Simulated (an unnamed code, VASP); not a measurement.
**InSb in two plane-wave programs**

One calculation is typed for both programs; each brings its own data sets and cutoff. How far apart do they land?

Calculated with the unnamed code; plane waves, with VASP 6.6.1 beside it; zone-centre phonons at PBE and zone-centre phonons at r2SCAN.

### 1. The starting structure

The structure is cubic, space group F-43m (No. 216). Conventional cell: a = 6.635 Å, b = 6.635 Å, c = 6.635 Å, α = 90.00°, β = 90.00°, γ = 90.00°. Nearest to Sb lie 4 In at 2.87 Å. Nearest to In lie 4 Sb at 2.87 Å. Farther neighbours are not listed.

### 2. The unnamed code: zone-centre phonons, PBE

The unnamed code runs on its default PAW (the set named soft_2) files.

Second derivatives magnify differences that forces hide, and they need a tight electronic threshold.

input.yaml reads:

```yaml
crystal:
  lattice:
    - [0.0, 3.3173475074, 3.3173475074]
    - [3.3173475074, 0.0, 3.3173475074]
    - [3.3173475074, 3.3173475074, 0.0]
  atoms:
    - { symbol: Sb, position: [0.75, 0.75, 0.75] }
    - { symbol: In, position: [0.0, 0.0, 0.0] }
hamiltonian:
  xc: pbe
  pseudopotentials: { kind: paw }
kpoints:
  mp_grid: { grid: [12, 12, 12] }
scf:
  occupations: { method: methfessel_paxton, width: 0.15 }
phonons:
  method: dfpt
  qpoints: [[0, 0, 0]]
```

Command:

```sh
$ dft run input.yaml --threads 4 --pin off --max-ram 9216MiB --backend cpu --events-out ev --progress --plain --runs-dir out
```

Numbers of over 12 decimals in the logs are rounded to 6 here.

The log of the run:

```text
zone centre: on kpoints.mp_grid the ground state, and the responses unless they are solved on pairs of k-points, stand on 163 of the mesh's 1728 k-points, reduced under 8 symmetry operations, with k and −k counted as one. Each operation leaves every solved displacement unchanged or reverses it
Engine: dft, aarch64-unknown-linux-gnu
Pseudopotentials: kind: paw
Pseudopotential: Sb, paw, valence charge 15, recommended cutoff 420 eV (normal), Sb.paw
Pseudopotential: In, paw, valence charge 13, recommended cutoff 420 eV (normal), In.paw
Functional definition: PBE
  parameter kappa = 0.804
  parameter beta = 0.066725
  exchange = pbe_x(kappa = kappa, mu = beta*pi^2/3)
  correlation = pbe_c(beta = beta)
Crystal: 2 atoms, lattice volume = 73.013 Å³
Basis set: ecut = 420 eV, 1411 PW (Γ), exchange–correlation on 64×64×64 points (8 copies of the dense FFT grid, shifted against one another)
Bands: 18, of which v1, the nominal top of the filled ones, is band 14 counted from 1 (13 counted from 0)
Symmetry: 24 space group operations
k-points: 163 of 1728 (irreducible under 8 space group operations, time reversal used)
Non-local potential: Sb, projectors of the file, l = 0: 2, l = 1: 2, l = 2: 2, l = 3: 2
Non-local potential: In, projectors of the file, l = 0: 2, l = 1: 2, l = 2: 2, l = 3: 2
PAW form: soft (Blöchl's): semilocal exchange-correlation on the pseudo side does not see the compensation charge
PAW one-centre angular grid: Sb, 590 points (default); XC on 64 Gauss nodes
PAW one-centre angular grid: In, 590 points (default); XC on 64 Gauss nodes
Initial density: superposition of atomic densities (neutral atoms: chi_scale 0, normalization atom), corrected by the library's trained network
Initial wavefunctions: pseudopotential atomic-orbital guess
Functional: x = pbe(κ = 0.804, μ = 0.219515), c = pbe(β = 0.066725)
SCF iter   1: F=—  HF=-12082.590239 eV  |F-HF|=—  |Δ(HF+E_count)|=         —  Δρ=1.66e-3  dr2=5.01e-3  ethr=1.77e-3  ⟨swp⟩=5.7  Hψ=14854  notcnv=0
preconditioner: auto → none  [insulator: Δε(μ)=0.403 eV  Ē_g=13.770 eV  σ=0.150 eV  W_gap=0.64  n_scr=14 (ndim 8)  ℏωp=18.4 eV  f_vac=0.127  D(μ)=0.06/eV (n_scr^D=0)  ε∞_Penn≈2.8]
SCF iter   2: F=—  HF=-12082.587625 eV  |F-HF|=—  |Δ(HF+E_count)|=   2.61e-3  S|Δr|=    0.00e0  Δρ=7.76e-4  dr2=5.47e-4  ethr=1.79e-5  ⟨swp⟩=2.0  Hψ=5706  notcnv=0
SCF iter   3: F=—  HF=-12082.587690 eV  |F-HF|=—  |Δ(HF+E_count)|=   6.51e-5  S|Δr|=    0.00e0  Δρ=2.36e-4  dr2=6.22e-5  ethr=1.95e-6  ⟨swp⟩=2.0  Hψ=4395  notcnv=0
SCF iter   4: F=—  HF=-12082.587784 eV  |F-HF|=—  |Δ(HF+E_count)|=   9.45e-5  S|Δr|=    0.00e0  Δρ=8.47e-5  dr2=5.00e-6  ethr=2.22e-7  ⟨swp⟩=2.0  Hψ=3589  notcnv=0
SCF iter   5: F=—  HF=-12082.587799 eV  |F-HF|=—  |Δ(HF+E_count)|=   1.50e-5  S|Δr|=    0.00e0  Δρ=3.36e-5  dr2=5.33e-7  ethr=1.79e-8  ⟨swp⟩=2.0  Hψ=4409  notcnv=0
SCF iter   6: F=—  HF=-12082.587799 eV  |F-HF|=—  |Δ(HF+E_count)|=   2.21e-7  S|Δr|=    0.00e0  Δρ=1.48e-5  dr2=1.01e-7  ethr=1.90e-9  ⟨swp⟩=2.0  Hψ=3763  notcnv=0
SCF iter   7: F=—  HF=-12082.587799 eV  |F-HF|=—  |Δ(HF+E_count)|=  1.64e-11  S|Δr|=    0.00e0  Δρ=2.10e-6  dr2=2.26e-9  ethr=3.61e-10  ⟨swp⟩=2.0  Hψ=5219  notcnv=0
SCF iter   8: F=—  HF=-12082.587799 eV  |F-HF|=—  |Δ(HF+E_count)|=  6.04e-10  S|Δr|=    0.00e0  Δρ=6.05e-7  dr2=1.49e-10  ethr=8.08e-12  ⟨swp⟩=2.0  Hψ=5129  notcnv=0
SCF iter   9: F=—  HF=-12082.587799 eV  |F-HF|=—  |Δ(HF+E_count)|=  4.73e-11  S|Δr|=    0.00e0  Δρ=2.90e-7  dr2=3.66e-11  ethr=1.00e-12  ⟨swp⟩=2.0  Hψ=4041  notcnv=0
SCF iter  10: F=-12082.587799 eV  HF=-12082.587799 eV  |F-HF|=3.64e-12  |Δ(HF+E_count)|=  1.82e-11  S|Δr|=    0.00e0  Δρ=1.12e-8  dr2=5.21e-14  ethr=1.00e-12  ⟨swp⟩=6.0  Hψ=13240  notcnv=0
SCF 1 converged in 10 iterations: F = -12082.587799 eV  dr2 = 5.21e-14
  greatest PAW one-centre occupation: 0.995 electrons in one spin orbital (limit 2), on the Sb atom at site 0 (counted from 0), in its partial waves of l = 2
DFPT response loops at Γ: preconditioner auto → Kerker (q_TF=auto, 2.326 Å⁻¹) (partly filled bands, converged f_vac=0.118); β = 1.00, the filter's whole step (`scf.mixing.beta` (0.50) is not read by the response loops under this deck's `scf.mixing.preconditioner`; to damp them name `kerker` or `kerker_dos`, under which they read `scf.mixing.beta`, and type it under 1.00, their step now; both keys bind the ground state too); Broyden in place of MSR1
SCF converged after 10 iterations
Stability not checked: this state was not tested for a lower state beside it, because cold or Methfessel-Paxton smearing, or corrected tetrahedra, fill the levels in a way that the test cannot read (fill_not_monotonic; see scf.lower_state_search)
Free energy (F): -12082.587799 eV
Harris-Foulkes:  -12082.587799 eV  (|F-HF|=3.64e-12)
Internal energy: -12082.587999 eV  (E = F + TS)
E sigma→0 (E₀):  -12082.587849 eV
Entropy (-TS):   0.000200 eV (0.100 meV/atom)
Fermi energy:    6.533988 eV
Step filling:    the computed levels leave a gap of 0.0000 eV = 0.0 smearing widths at the electron count; against every level under it full and every level over it empty, smearing changes F+E_penalty+E_count by +0.095 meV and its σ→0 estimate by +0.045 meV
--- Per-component energies (eV) ---
  E_band       = -281.156514
  E_kinetic    = 449.100383
  E_local      = -3289.215754  (includes V_loc(G=0)·N_el)
  E_nonlocal   = 729.681688
  E_hartree    = 1411.664607
  E_xc         = -353.022313
  E_vxc        = -194.582261  (∫ρ·V_xc dr)
  E_paw        = -8731.098268  (= ΣΔE_a)
  E_vpaw       = -799.469812  (= ΣTr[D̂ρ^β])
  E_aug_tail   = 0.000024  (compensation charges beyond the density's cutoff)
  E_ewald      = -2299.698366
  E_smearing   = 0.000200  (= −TS)
  E_closure    = -0.000000  (closes the sum)
  Σ components = -12082.587799   (vs F -12082.587799, Δ=0.00e0)
--- Band table (eV; the first three rows and the last of 163) ---
  k-point 0: bands = [... 10 lower, -3.7813, 5.9170, 6.5080, 6.5080, 6.5080, 9.4836, 9.4836, 9.4836]
  k-point 1: bands = [... 10 lower, -3.7244, 5.1225, 6.4207, 6.4207, 7.0396, 9.5862, 9.6092, 9.6092]
  k-point 2: bands = [... 10 lower, -3.5585, 4.0396, 6.2131, 6.2131, 7.3048, 9.8981, 9.8981, 10.1015]
  k-point 162: bands = [... 10 lower, -2.0407, 0.9896, 3.9374, 4.0695, 9.7658, 10.4895, 10.5975, 11.4562]
--- Phonons (Γ-DFPT): 2 representative perturbations + reference, on 163 of 1728 k-points (Σ response iterations 6) ---
  k mesh reduced under 8 symmetry operations, with k and −k counted as one. Each operation leaves every solved displacement unchanged or reverses it
  ASR residual: 1.209e-4 → 0.000e0 eV/Å²; symmetrization residual: 4.301e-5 eV/Å²
  ASR residual per site (eV/Å²): 2.09e-5 1.21e-4
  Γ frequencies (cm⁻¹): 0.00 0.00 0.00 163.40 163.40 163.40
  non-analytic LO–TO correction: not included (Born effective charges unavailable; polar crystals: no LO–TO splitting at Γ)
--- Phonons (arbitrary-q DFPT): 1 explicit q-point ---
  q = [0, 0, 0] (of the zone-centre solve; hermiticity 1.48e-5, symmetrization 4.26e-13): -0.00 0.00 0.00 163.40 163.40 163.40
  sum rule: each row above includes the acoustic sum rule's correction from the zone centre's row sums; it moved no ω² by more than (0.54 cm⁻¹)²
```

Wall time 23 s (4 threads of Arm Neoverse V1, shared host); peak memory 0.94 GiB; 86 s of CPU time.

In the SCF lines HF is the Harris–Foulkes energy and dr2 the Hartree energy of the density residual, in eV; the loop may stop once dr2 is under the threshold and the program's other checks hold. Hψ counts applications of the Hamiltonian.

### 3. VASP: zone-centre phonons, PBE

The same cell, functional, mesh and smearing now go to VASP, with its own data sets and cutoff.

Lines of VASP's logs that name or quote its potential files are left out.

INCAR reads:

```
SYSTEM = InSb
PREC = Accurate
ENCUT = 450
EDIFF = 1E-08
NELM = 100
ISMEAR = 1
SIGMA = 0.15
LREAL = .FALSE.
ALGO = Normal
GGA = PE
NBANDS = 15
LORBIT = 11
LWAVE = .FALSE.
LCHARG = .FALSE.
KPAR = 4
IBRION = 8
ISIF = 2
```

POSCAR reads:

```
InSb
1.0
    0.0000000000      3.3173475074      3.3173475074
    3.3173475074      0.0000000000      3.3173475074
    3.3173475074      3.3173475074      0.0000000000
Sb In
1 1
Direct
    0.7500000000      0.7500000000      0.7500000000
    0.0000000000      0.0000000000      0.0000000000
```

KPOINTS reads:

```
Automatic mesh
0
Gamma
12 12 12
0 0 0
```

Potentials, in the order of the species: Sb and In_d (PBE family, release 64).

Command:

```sh
$ mpirun -np 4 vasp_std
```

The log of the run:

```text
[banner, memory and clock lines left out]
running    4 mpi-ranks, on    1 nodes
 distrk:  each k-point on    1 cores,    4 groups
 distr:  one band on    1 cores,    1 groups

 POSCAR found type information on POSCAR SbIn
 POSCAR found :  2 types and       2 ions
 LDA part: xc-table for (Slater+PW92), standard interpolation
 POSCAR, INCAR and KPOINTS ok, starting setup
 FFT: planning ... GRIDC
 FFT: planning ... GRID_SOFT
 FFT: planning ... GRID
 WAVECAR not read
 entering main loop
       N       E                     dE             d eps       ncg     rms          rms(c)
DAV:   1     0.108036330303E+03    0.10804E+03   -0.72692E+03  2167   0.104E+03
DAV:   2    -0.104331046332E-01   -0.10805E+03   -0.10501E+03  2398   0.272E+02
DAV:   3    -0.685409304885E+01   -0.68437E+01   -0.68185E+01  2720   0.742E+01
DAV:   4    -0.703994209670E+01   -0.18585E+00   -0.18581E+00  2663   0.146E+01
DAV:   5    -0.704983806399E+01   -0.98960E-02   -0.98958E-02  3375   0.268E+00    0.371E+00
DAV:   6    -0.696067498737E+01    0.89163E-01   -0.15651E-01  3038   0.591E+00    0.215E+00
DAV:   7    -0.695083050636E+01    0.98445E-02   -0.62542E-02  2901   0.233E+00    0.591E-01
DAV:   8    -0.695200796617E+01   -0.11775E-02   -0.71255E-03  2781   0.986E-01    0.212E-01
DAV:   9    -0.695264936060E+01   -0.64139E-03   -0.88490E-04  2552   0.276E-01    0.679E-02
DAV:  10    -0.695270917002E+01   -0.59809E-04   -0.52221E-05  2908   0.477E-02    0.305E-02
DAV:  11    -0.695275412469E+01   -0.44955E-04   -0.80244E-05  2412   0.533E-02    0.205E-02
DAV:  12    -0.695275528265E+01   -0.11580E-05   -0.11589E-06  2732   0.712E-03    0.652E-03
DAV:  13    -0.695275605651E+01   -0.77386E-06   -0.15710E-06  2419   0.642E-03    0.403E-03
DAV:  14    -0.695275579478E+01    0.26174E-06   -0.78436E-08  3069   0.254E-03    0.119E-03
DAV:  15    -0.695275579571E+01   -0.93132E-09   -0.10936E-08  1987   0.814E-04
   1 F= -.69527558E+01 E0= -.69528220E+01  d E =0.198540E-03
 Linear response reoptimize wavefunctions to high precision
DAV:   1    -0.695275584257E+01   -0.46866E-07   -0.25428E-09  2671   0.535E-04
DAV:   2    -0.695275584258E+01   -0.29559E-11   -0.95336E-11  1619   0.729E-05
 Linear response DOF=           2
 Linear response progress:
  Degree of freedom:   1/  2
       N       E                     dE             d eps       ncg     rms          rms(c)
RMM:   1    -0.282286179593E-01   -0.28229E-01    0.32885E-02 15578   0.132E+00
RMM:   2    -0.266019879538E-01    0.16266E-02    0.13596E-05 13852   0.469E-01    0.775E-02
RMM:   3    -0.269292837338E-01   -0.32730E-03   -0.85012E-04 15357   0.155E-01    0.366E-02
RMM:   4    -0.270145405683E-01   -0.85257E-04   -0.72637E-05 15745   0.595E-02    0.102E-02
RMM:   5    -0.270481857427E-01   -0.33645E-04   -0.10650E-05 15692   0.240E-02    0.501E-03
RMM:   6    -0.270454430128E-01    0.27427E-05   -0.86992E-07 15274   0.707E-03    0.124E-03
RMM:   7    -0.270440701500E-01    0.13729E-05   -0.65972E-08 16005   0.278E-03    0.548E-04
RMM:   8    -0.270445460502E-01   -0.47590E-06   -0.58286E-08 15773   0.105E-03    0.312E-04
RMM:   9    -0.270450341263E-01   -0.48808E-06   -0.36381E-08 15520   0.455E-04    0.612E-05
RMM:  10    -0.270450082962E-01    0.25830E-07    0.76898E-09 17689   0.188E-04    0.700E-05
RMM:  11    -0.270450162554E-01   -0.79592E-08   -0.93261E-09 16799   0.717E-05    0.496E-05
 first order change of Fermi-energy   0.24646E-03
 force on displaced ion       1 direction 1 :  -5.828  -0.000  -0.000
 Linear response progress:
  Degree of freedom:   2/  2
       N       E                     dE             d eps       ncg     rms          rms(c)
RMM:   1    -0.234931335777E+00   -0.23493E+00   -0.13796E-01 11242   0.457E+00
RMM:   2    -0.237156498500E+00   -0.22252E-02   -0.10399E-02 14195   0.904E-01    0.707E-02
RMM:   3    -0.236995303313E+00    0.16120E-03   -0.11791E-03 15559   0.285E-01    0.322E-02
RMM:   4    -0.236782847785E+00    0.21246E-03   -0.11951E-04 15938   0.894E-02    0.195E-02
RMM:   5    -0.236667086096E+00    0.11576E-03   -0.10955E-05 16280   0.364E-02    0.624E-03
RMM:   6    -0.236646756670E+00    0.20329E-04   -0.98485E-06 16280   0.121E-02    0.180E-03
RMM:   7    -0.236654500580E+00   -0.77439E-05    0.20834E-06 16400   0.395E-03    0.691E-04
RMM:   8    -0.236653556256E+00    0.94432E-06   -0.12831E-06 16685   0.162E-03    0.371E-04
RMM:   9    -0.236654042641E+00   -0.48639E-06   -0.20021E-06 17036   0.657E-04    0.942E-05
RMM:  10    -0.236654029320E+00    0.13321E-07   -0.40870E-07 17779   0.282E-04    0.828E-05
RMM:  11    -0.236654180281E+00   -0.15096E-06   -0.11171E-06 17460   0.128E-04    0.411E-05
RMM:  12    -0.236654189959E+00   -0.96782E-08   -0.20750E-07 17125   0.697E-05    0.193E-05
RMM:  13    -0.236654207977E+00   -0.18017E-07   -0.26540E-07 18029   0.380E-05    0.718E-06
RMM:  14    -0.236654195606E+00    0.12371E-07   -0.12823E-07 15723   0.220E-05    0.398E-06
RMM:  15    -0.236654188799E+00    0.68072E-08   -0.11681E-07 14680   0.147E-05    0.279E-06
RMM:  16    -0.236654178692E+00    0.10107E-07   -0.38175E-08 13008   0.110E-05    0.110E-06
RMM:  17    -0.236654178261E+00    0.43063E-09   -0.22102E-08  9644   0.889E-06    0.648E-07
 first order change of Fermi-energy  -0.22758E-04
 force on displaced ion       2 direction 1 :  -5.806  -0.000  -0.000
 Linear response finished
```

Hardware: 4 MPI ranks of AMD EPYC 9R45 (Zen 5), shared host.

Parts of OUTCAR (step 3):

```text
ion  position               nearest neighbor table
   1  0.750  0.750  0.750-   2 2.87   2 2.87   2 2.87   2 2.87
   2  0.000  0.000  0.000-   1 2.87   1 2.87   1 2.87   1 2.87

  LATTYP: Found a face centered cubic cell.
 ALAT       =     6.6346950148

 Subroutine GETGRP returns: Found 24 space group operations
 (whereof 24 operations were pure point group operations)

The static configuration has the point symmetry T_d .

 Found     72 irreducible k-points:

   k-points           NKPTS =     72   k-points in BZ     NKDIM =     72   number of bands    NBANDS=     15

   dimension x,y,z NGX =    32 NGY =   32 NGZ =   32
   dimension x,y,z NGXF=    64 NGYF=   64 NGZF=   64

   ENCUT  =  450.0 eV  33.07 Ry    5.75 a.u.   8.11  8.11  8.11*2*pi/ulx,y,z

   NELECT =      18.0000    total number of electrons

 k-points in reciprocal lattice and weights: Automatic mesh
   0.00000000  0.00000000  0.00000000       0.001
   0.08333333  0.00000000  0.00000000       0.005
   0.16666667  0.00000000  0.00000000       0.005
   0.25000000  0.00000000  0.00000000       0.005
   0.33333333  0.00000000  0.00000000       0.005
   0.41666667  0.00000000  0.00000000       0.005
   0.50000000  0.00000000  0.00000000       0.002
   0.08333333  0.08333333  0.00000000       0.003
   0.16666667  0.08333333  0.00000000       0.014
[...]
-0.33333333  0.50000000  0.16666667       0.007
  -0.25000000  0.50000000  0.25000000       0.003

 average (electrostatic) potential at core
       1 -87.8988       2 -96.8572

  Total        0.0039249      0.0039249      0.0039249      0.0000000      0.0000000      0.0000000
  in kB        0.0861266      0.0861266      0.0861266      0.0000000      0.0000000      0.0000000
  external PRESSURE =       0.0861266 kB  Pullay stress =       0.0000000 kB

  energy-cutoff  :      450.00
  volume of cell :       73.01
      direct lattice vectors                 reciprocal lattice vectors
     0.000000000  3.317347507  3.317347507    -0.150722829  0.150722829  0.150722829
     3.317347507  0.000000000  3.317347507     0.150722829 -0.150722829  0.150722829
     3.317347507  3.317347507  0.000000000     0.150722829  0.150722829 -0.150722829

 POSITION                                       TOTAL-FORCE (eV/Angst)
 -----------------------------------------------------------------------------------
      4.97602      4.97602      4.97602        -0.000000     -0.000000     -0.000000
      0.00000      0.00000      0.00000         0.000000      0.000000      0.000000
 -----------------------------------------------------------------------------------
    total drift:                                0.000000      0.000000      0.000000

 Eigenvectors and eigenvalues of the dynamical matrix
 ----------------------------------------------------

   1 f  =    4.904791 THz    30.817708 2PiTHz  163.606202 cm-1    20.284575 meV
             X         Y         Z           dx          dy          dz
      4.976021  4.976021  4.976021    -0.628898    0.301332   -0.000000
      0.000000  0.000000  0.000000     0.646355   -0.309696   -0.000000

   2 f  =    4.904791 THz    30.817708 2PiTHz  163.606202 cm-1    20.284575 meV
             X         Y         Z           dx          dy          dz
      4.976021  4.976021  4.976021     0.000000    0.000000   -0.697362
      0.000000  0.000000  0.000000     0.000000    0.000000    0.716719

   3 f  =    4.904791 THz    30.817708 2PiTHz  163.606202 cm-1    20.284575 meV
             X         Y         Z           dx          dy          dz
      4.976021  4.976021  4.976021    -0.301332   -0.628898    0.000000
      0.000000  0.000000  0.000000     0.309696    0.646355   -0.000000

   4 f/i=    0.004714 THz     0.029618 2PiTHz    0.157235 cm-1     0.019495 meV
             X         Y         Z           dx          dy          dz
      4.976021  4.976021  4.976021    -0.645660   -0.269813    0.154953
      0.000000  0.000000  0.000000    -0.628222   -0.262526    0.150768

   5 f/i=    0.004714 THz     0.029618 2PiTHz    0.157235 cm-1     0.019495 meV
             X         Y         Z           dx          dy          dz
      4.976021  4.976021  4.976021    -0.279316    0.659885   -0.014828
      0.000000  0.000000  0.000000    -0.271773    0.642063   -0.014427

   6 f/i=    0.004714 THz     0.029618 2PiTHz    0.157235 cm-1     0.019495 meV
             X         Y         Z           dx          dy          dz
      4.976021  4.976021  4.976021    -0.137084   -0.073745   -0.699611
      0.000000  0.000000  0.000000    -0.133381   -0.071753   -0.680716

 ELASTIC MODULI CONTR FROM IONIC RELAXATION (kBar)
 Direction    XX          YY          ZZ          XY          YZ          ZX
 --------------------------------------------------------------------------------
 XX          -0.0000      0.0000      0.0000     -0.0000      0.0000     -0.0000
 YY           0.0000     -0.0000      0.0000     -0.0000     -0.0000      0.0000
 ZZ           0.0000      0.0000     -0.0000      0.0000     -0.0000     -0.0000
 XY          -0.0000     -0.0000      0.0000   -131.4146      0.0000      0.0000
 YZ           0.0000     -0.0000     -0.0000      0.0000   -131.4146      0.0000
 ZX          -0.0000      0.0000     -0.0000      0.0000      0.0000   -131.4146
 --------------------------------------------------------------------------------
```

### 4. Comparison

Known differences besides the PAW data sets themselves: the data sets hold 28 valence electrons in the unnamed code (default PAW (the set named soft_2) files) and 18 in VASP; the cutoff is 420 eV in the unnamed code and 450 eV in VASP; VASP leaves aspherical gradient terms in its spheres out (LASPH is not set), the unnamed code keeps them. Total energies have different zeros and are not compared.

Compared:

```
          quantity  unnamed  VASP  difference
mode 4 to 6 (cm⁻¹)   163.4  163.6     -0.13 %
```

(Continued in part 2 of 2.)

[Lines on the potential files, build, host, timing and source positions are cut from VASP's logs without a mark.]

[Logs are printed without paths, hosts, clocks, repeated set-up lines and the standing remarks that a program may print on its own settings, such as how far it seeks lower states.]

[Hosts, paths, dates, database ids (printed as entryN), source tags and the programs' standing remarks are cut or masked in the printed files.]
